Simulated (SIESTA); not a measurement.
SIESTA 5.4.2, DFT, PBE, numerical atomic orbitals DZP, PseudoDojo PBE standard norm-conserving (rewritten from UPF to PSML): BP, atoms displaced (from the phase in space group 216, mp-1479), 2 atoms. Basis and mesh were picked for this test and aren't claimed converged.

```
Property                                                Value
----------------------------  -------------------------------
cell                          3.20, 3.20, 3.20 Å; 60, 60, 60°
distance to the nearest atom                   1.91 to 1.91 Å
task                                                       md
k mesh                                                  6×6×6
PAO.BasisSize                                             DZP
PAO.EnergyShift                                       0.01 Ry
MeshCutoff                                             300 Ry
ElectronicTemperature                                   300 K
MaxSCFIterations                                          200
SCF.Mixer.Method                                        Pulay
SCF.Mixer.History                                           6
SCF.DM.Tolerance                                       0.0001
Diag.ParallelOverK                                       true
MD.TypeOfRun                                           Verlet
MD.InitialTimeStep                                          1
MD.FinalTimeStep                                            6
MD.LengthTimeStep                                        1 fs
MD.InitialTemperature                                     0 K
SolutionMethod                               diagon (default)
Diag.Algorithm                   Divide-and-Conquer (default)
SCF.Mix                                 Hamiltonian (default)
SCF.H.Tolerance                            0.001 eV (default)
SCF.Mixer.Variant                            stable (default)
k-points                                                  132
basis orbitals                                             26
electrons                                                   8
real-space mesh                                      30×30×30
```

One run each.

All on 2 ranks. Base settings, kept where nothing else is said: SCF.Mixer.Weight = 0.25, DM.AllowReuse = true (default), DM.History.Depth = 1 (default). The settings tried:
- DM.History.Depth = 4
- DM.AllowReuse = false
- the base settings
- DM.History.Depth = 3
- DM.History.Depth = 0
- SCF.Mixer.Weight = 0.4
- DM.History.Depth = 2

**Question.** Predict which of these converge in the fewest SCF iterations (all steps, the first included).

**Answer.** Fewest SCF iterations (all steps, the first included), with those close behind: DM.History.Depth = 3 (15); DM.History.Depth = 4 (16); DM.History.Depth = 2 (17). Most among those that reach the base run's result: DM.AllowReuse = false (42). All converged.

```
setting                 SCF iterations (all steps, the first included)        end
----------------------  ----------------------------------------------  ---------
DM.History.Depth = 3                                                15  converged
DM.History.Depth = 4                                                16  converged
DM.History.Depth = 2                                                17  converged
DM.History.Depth = 0                                                20  converged
the base settings                                                   21  converged
SCF.Mixer.Weight = 0.4                                              21  converged
DM.AllowReuse = false                                               42  converged
```
